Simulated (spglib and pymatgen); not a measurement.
```cif
data_As4Lu2Ni8
_chemical_formula_sum 'Lu2 Ni8 As4'
_space_group_name_H-M_alt 'P42/mnm'
_space_group_IT_number 136
_space_group_name_Hall '-P 4n 2n'
_cell_length_a 7.14087
_cell_length_b 7.14087
_cell_length_c 3.71522
_cell_angle_alpha 90.000
_cell_angle_beta 90.000
_cell_angle_gamma 90.000
loop_
_atom_site_label
_atom_site_type_symbol
_atom_site_symmetry_multiplicity
_atom_site_Wyckoff_symbol
_atom_site_fract_x
_atom_site_fract_y
_atom_site_fract_z
_atom_site_occupancy
Lu1 Lu 2 b 0.00000 0.00000 0.50000 1
Ni1 Ni 8 i 0.08814 0.34538 0.00000 1
As1 As 4 g 0.28220 0.28220 0.50000 1
```

Do the factor-group analysis of the Γ-point phonons.

Point group 4/mmm, 14 atoms in the primitive cell, 42 modes. Γ = 3A1g + 3A2g + 3B1g + 3B2g + 3Eg + A1u + 3A2u + 3B1u + B2u + 8Eu. Acoustic: A2u + Eu. IR active: 2A2u + 7Eu. Raman active: 3A1g + 3B1g + 3B2g + 3Eg. Silent: 3A2g + A1u + 3B1u + B2u. (Labels as in phonopy's character tables, standard setting.)

Coordinates from mp-1104964 of the Materials Project (computed, not measured). Worked out with spglib and pymatgen to 0.01 Å.
